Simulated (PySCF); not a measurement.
Gas-phase reaction: HCl + 2 CH → C₂H₃Cl

Method: PySCF energies plus ideal-gas RRHO corrections (1 bar). † marks an energy on the PBE0/def2-TZVP geometry and frequencies; other levels use their own. 6-31G* has spherical d functions here. Open shells (unrestricted): CH (multiplicity 2, electronic degeneracy 4); the rest are closed-shell singlets. Spin-orbit splitting is ignored; it lowers the true energy and changes the entropy of CH. B3LYP is the form with VWN-RPA correlation. The harmonic model lacks anharmonicity and excited electronic states, which grow with temperature; levels with a mode under 35 cm⁻¹ are left out. Warning, spin contamination: CH (M06-2X/def2-TZVP†, PBE/def2-SVP, PBE/def2-TZVP†, PBE0/def2-QZVP†).

ΔH° and ΔS° at 298 K: B3LYP/6-31G* -1089 kJ, -289 J/K; M06-2X/def2-TZVP† -1093 kJ, -289 J/K; PBE/def2-SVP -1162 kJ, -289 J/K; PBE/def2-TZVP† -1136 kJ, -289 J/K; PBE0/def2-QZVP† -1107 kJ, -289 J/K.

Problem. With the heat capacities included, give log10 K (1 bar) at 500, 600, 1400, 1800, 2000 K from B3LYP/6-31G*, M06-2X/def2-TZVP†, PBE/def2-SVP, PBE/def2-TZVP†, PBE0/def2-QZVP†.

Solution. 
```csv
T (K),B3LYP/6-31G*,M06-2X/def2-TZVP†,PBE/def2-SVP,PBE/def2-TZVP†,PBE0/def2-QZVP†
500,98.5,98.9,106.2,103.4,100.4
600,79.4,79.8,85.9,83.6,81.0
1400,25.0,25.1,27.8,26.7,25.7
1800,16.0,16.1,18.2,17.3,16.5
2000,12.8,12.9,14.8,14.0,13.3
```
